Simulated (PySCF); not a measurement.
Gas-phase reaction: 2 SnHF₃ → SnF₂ + SnH₂ + 2 F₂

Computed with PySCF and rigid-rotor harmonic-oscillator thermochemistry at 1 bar. † marks an energy on the PBE0/def2-TZVP geometry and frequencies. MP2 freezes the core. All species are closed-shell singlets. Sn: scalar-relativistic def2 core potential, no spin-orbit coupling. SnHF₃, SnH₂: computed as isolated molecules; such fragments, hydroxides, amides, oligomers or adducts are transient or little studied in the gas. MP2 isn't extrapolated to the basis-set limit.

PBE0/def2-QZVP† gives ΔH°(298 K) = 1282 kJ.

**Question.** What do PBE/def2-TZVP†, LDA/def2-TZVP†, MP2/def2-TZVPP† give?

**Answer.** PBE/def2-TZVP†: 1198 kJ; LDA/def2-TZVP†: 1278 kJ; MP2/def2-TZVPP†: 1344 kJ. For scale, ΔH°(298 K) is 1282 kJ at this level, 1281 kJ at ωB97M-V/def2-TZVP†, and runs from 667 to 1372 kJ over the 18 levels computed.
